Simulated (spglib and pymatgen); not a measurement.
Space group Immm (No. 71); a = 4.1752 Å, b = 5.3713 Å, c = 8.2936 Å, α = β = γ = 90.00°

| atom | site | symmetry | x | y | z |
|---|---|---|---|---|---|
| Tb | 4j | mm2 | 0.0000 | 0.5000 | 0.2028 |
| Al | 2a | mmm | 0.0000 | 0.0000 | 0.0000 |
| Ni | 4h | m2m | 0.0000 | 0.2337 | 0.5000 |

Task: What layers does a cut along (001) meet, and what is the surface unit cell?

Result: Surface mesh 4.175 Å × 5.371 Å, angle 90.0°, area 22.43 Å². The stacking repeats (up to a lateral shift) every 4.147 Å. Layers (atoms within 0.1 Å grouped), per mesh:

```csv
layer,height (Å),atoms,gap to next (Å)
1,0.00,Tb,0.78
2,0.78,Tb,1.68
3,2.46,Al Ni2,1.68
```

Coordinates from mp-1069297 of the Materials Project (computed, not measured). Analysis: spglib and pymatgen, 0.01 Å.
